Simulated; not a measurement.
A set of related cells and their density of states at the Fermi level.

Cell A: Hf (hcp, P6₃/mmc), 2 atoms in the cell, k-point mesh 24×24×12 on the run's own vectors.
```yaml
crystal:
  lattice:
    - [3.20450, 0.00000, 0.00000]
    - [-1.60225, 2.77518, 0.00000]
    - [0.00000, 0.00000, 5.07234]
  atoms:
    - { symbol: Hf, position: [0.33333, 0.66667, 0.25000] }
    - { symbol: Hf, position: [0.66667, 0.33333, 0.75000] }
```

Cell B: Hf (hcp, P6₃/mmc), 2 atoms in the cell, strained: lattice held at the given values, k-point mesh 16×16×9 on the run's own vectors.
```
CELL_PARAMETERS angstrom
      3.25623     0.00000     0.00000
     -1.62811     2.81998     0.00000
      0.00000     0.00000     4.96936
ATOMIC_POSITIONS crystal
  Hf 0.33333 0.66667 0.25000
  Hf 0.66667 0.33333 0.75000
```

Cell C: Hf (fcc, Fm-3m), 1 atom in the cell; this is a cell whose start was taken from, or built on, an entry of a structure database, and that this text hasn't matched to a measured one, k-point mesh 24×24×24 on the run's own vectors.
```yaml
crystal:
  lattice:
    - [0.00000, 2.24375, 2.24375]
    - [2.24375, 0.00000, 2.24375]
    - [2.24375, 2.24375, 0.00000]
  atoms:
    - { symbol: Hf, position: [0.00000, 0.00000, 0.00000] }
```

Computed with an electronic-structure code (plane waves, PAW), the program's default PAW set, cutoff 500 eV. The structures are at rest with PBE, within the held lattices; other levels are single points on them. Neutral cells; Fermi-Dirac smearing of at most 0.10 eV in the solids, energies taken to zero width. The lattices are those relaxed with PBE or held as stated, so at other levels the solids can be strained. The runs are scalar-relativistic, without spin-orbit coupling. A dispersion term ran beside these levels; it doesn't touch the electrons. Both spins, broadened by a Gaussian of 0.2 eV on the run's mesh.

Problem. What does r2SCAN give for the density of states at the Fermi level of each cell (states/eV per atom)?

Solution. 
| cell | r2SCAN |
|---|---|
| A | 0.72 |
| B | 0.70 |
| C | 1.4 |

With r2SCAN the value is lowest for B and highest for C.

The program is an electronic-structure code.
